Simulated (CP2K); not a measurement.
CP2K run on CdTe (R3m, 2 atoms in the cell): self-consistent single point.

Method of the run: PBE, GPW, TZV2P-MOLOPT-PBE-GTH basis, GTH-PBE potentials (POTENTIAL_UZH) (CP2K).

The change in words: lattice scaled by 0.98; Cd/BASIS_SET: DZVP-MOLOPT-SR-GTH → TZV2P-MOLOPT-PBE-GTH-q12; Te/BASIS_SET: DZVP-MOLOPT-SR-GTH → TZV2P-MOLOPT-PBE-GTH-q6. Reference geometry:
```yaml
crystal:
  lattice:
    - [4.59580, 0.00000, 0.00000]
    - [2.29790, 3.98008, 0.00000]
    - [2.29790, 1.32669, 3.75245]
  atoms:
    - { symbol: Cd, position: [0.00444, 0.00444, 0.00444] }
    - { symbol: Te, position: [0.25000, 0.25000, 0.25000] }
```

Reference input (self-consistent single point, DFT PBE, GPW, DZVP-MOLOPT-SR-GTH basis, GTH-PBE potentials (GTH_POTENTIALS)): CUTOFF = 500 Ry; REL_CUTOFF = 50 Ry; SMEAR/METHOD = FERMI_DIRAC; ELECTRONIC_TEMPERATURE = 580.23 K; KPOINTS/SCHEME = MONKHORST-PACK 3 3 3; XC_FUNCTIONAL = PBE; Cd/BASIS_SET = DZVP-MOLOPT-SR-GTH; Cd/POTENTIAL = GTH-PBE-q12; Te/BASIS_SET = DZVP-MOLOPT-SR-GTH; Te/POTENTIAL = GTH-PBE-q6; METHOD = GPW; EPS_DEFAULT = 1e-11. This run's input differs from it in these lines:

```diff
@@ -9,4 +9,4 @@
   &DFT
-    BASIS_SET_FILE_NAME BASIS_MOLOPT
-    POTENTIAL_FILE_NAME GTH_POTENTIALS
+    BASIS_SET_FILE_NAME BASIS_MOLOPT_UZH
+    POTENTIAL_FILE_NAME POTENTIAL_UZH
     &QS
@@ -63,5 +63,5 @@
     &CELL
-      A 4.59579800 0.00000000 0.00000000
-      B 2.29789900 3.98007800 0.00000000
-      C 2.29789900 1.32669300 3.75245300
+      A 4.50388300 0.00000000 0.00000000
+      B 2.25194100 3.90047700 0.00000000
+      C 2.25194100 1.30015900 3.67740500
       PERIODIC XYZ
@@ -74,3 +74,3 @@
     &KIND Cd
-      BASIS_SET DZVP-MOLOPT-SR-GTH
+      BASIS_SET TZV2P-MOLOPT-PBE-GTH-q12
       POTENTIAL GTH-PBE-q12
@@ -78,3 +78,3 @@
     &KIND Te
-      BASIS_SET DZVP-MOLOPT-SR-GTH
+      BASIS_SET TZV2P-MOLOPT-PBE-GTH-q6
       POTENTIAL GTH-PBE-q6
```

Log, with long lists cut:

```
 SCF WAVEFUNCTION OPTIMIZATION

  Step     Update method      Time    Convergence         Total energy    Change
     1 NoMix/Diag. 0.20E+00      -     1.96083138       -54.3513222413 -5.44E+01
     2 Broy./Diag. 0.20E+00      -     0.06359457       -54.3991624973 -4.78E-02
     3 Broy./Diag. 0.20E+00      -     0.22426071       -54.2780367053  1.21E-01
     4 Broy./Diag. 0.20E+00      -     0.00752133       -54.1830066950  9.50E-02
     5 Broy./Diag. 0.20E+00      -     0.00356403       -54.2490604668 -6.61E-02
     6 Broy./Diag. 0.20E+00      -     0.00396729       -54.2622691020 -1.32E-02
   [... 8 lines left out ...]
    15 Broy./Diag. 0.20E+00      -     0.00000177       -54.2531142164  3.36E-06
    16 Broy./Diag. 0.20E+00      -     0.00000083       -54.2531135359  6.81E-07
    17 Broy./Diag. 0.20E+00      -     0.00000016       -54.2531131971  3.39E-07
    18 Broy./Diag. 0.20E+00      -     0.00000008       -54.2531130500  1.47E-07
  *** SCF run converged in    18 steps ***

  Overlap energy of the core charge distribution:               0.00000000356221
  Self energy of the core charge distribution:                -91.51912444774888
  Core Hamiltonian energy:                                     27.75279059847946
  Hartree energy:                                              17.99741208820870
  Exchange-correlation energy:                                 -8.48419064072211
  Electronic entropic energy:                                  -0.00000065181250
  Fermi energy:                                                 0.15449933879227

  Total energy:                                               -54.25311305003331
  Total energy (extrapolated to T->0):                        -54.25311272412706

                     Mulliken Population Analysis

   [... lines left out ...]

 STRESS| Analytical stress tensor [bar]
 STRESS|                        x                   y                   z
 STRESS|      x        7.52376247425E+04   7.73595062443E+03   5.47014438731E+03
 STRESS|      y        7.73595062443E+03   6.63050173388E+04   3.15816757040E+03
 STRESS|      z        5.47014438731E+03   3.15816757040E+03   6.40718681551E+04
 STRESS| 1/3 Trace                                             6.85381700788E+04
```

The run converged in 18 iterations. Against the reference run the pressure goes from 3.75 to 6.85 GPa, the largest force goes from 0.276 to 0.317 eV/Å and the gap on the mesh goes from 0.762 to 0.872 eV.

The starting cell has typed, rounded lattice constants, without a prior relaxation at this level. Its lattice was rescaled by up to half a per cent. One atom was moved a little off its site on purpose. For this run, on top of that: lattice scaled by 0.98. Spin-orbit coupling is off. Values carry the incompleteness of an atom-centred basis.

Cost on one core of a shared machine: roughly 50 s.
